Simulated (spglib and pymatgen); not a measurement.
Total pair distribution g(r) of the ideal crystal, all pairs weighted alike, broadened by a Gaussian of σ = 0.08 Å:

(r (Å), g(r)): (2.1, 0.00); (2.2, 0.01); (2.3, 0.07); (2.4, 0.19); (2.5, 0.14); (2.6, 0.40); (2.7, 1.17); (2.8, 2.08); (2.9, 2.51); (3.0, 1.45); (3.1, 1.08); (3.2, 1.51); (3.3, 1.39); (3.4, 1.98); (3.5, 3.50); (3.6, 3.43); (3.7, 1.72); (3.8, 0.43); (3.9, 0.20); (4.0, 0.38); (4.1, 0.24); (4.2, 0.12); (4.3, 0.23); (4.4, 0.13); (4.5, 0.02); (4.6, 0.11); (4.7, 0.50); (4.8, 1.07); (4.9, 0.95); (5.0, 0.80); (5.1, 1.14); (5.2, 1.18); (5.3, 1.41); (5.4, 1.58); (5.5, 1.25); (5.6, 1.24); (5.7, 1.12); (5.8, 1.04); (5.9, 1.45); (6.0, 1.72)

Problem. Pick the candidate that matches the pair distribution.
(A) Tb6GaNi2, Immm (No. 71), a = 9.3155 Å, b = 9.5709 Å, c = 10.0040 Å, α = β = γ = 90.00°
(B) TbGa2Ni3, P-62m (No. 189), a = b = 8.7144 Å, c = 4.0421 Å, α = β = 90.00°, γ = 120.00°
(C) TbAl3Ni2, P6/mmm (No. 191), a = b = 8.9790 Å, c = 4.0405 Å, α = β = 90.00°, γ = 120.00°

Solution. A, Tb6GaNi2, Immm (No. 71), a = 9.3155 Å, b = 9.5709 Å, c = 10.0040 Å, α = β = γ = 90.00°

Other candidates: TbGa2Ni3, DFT-relaxed, Materials Project mp-1217547; TbAl3Ni2, DFT-relaxed, Materials Project mp-1208327.

The structure is the DFT-relaxed one (GGA, GGA+U or r2SCAN) of Materials Project entry mp-1188114. (spglib and pymatgen; tolerance 0.01 Å.)
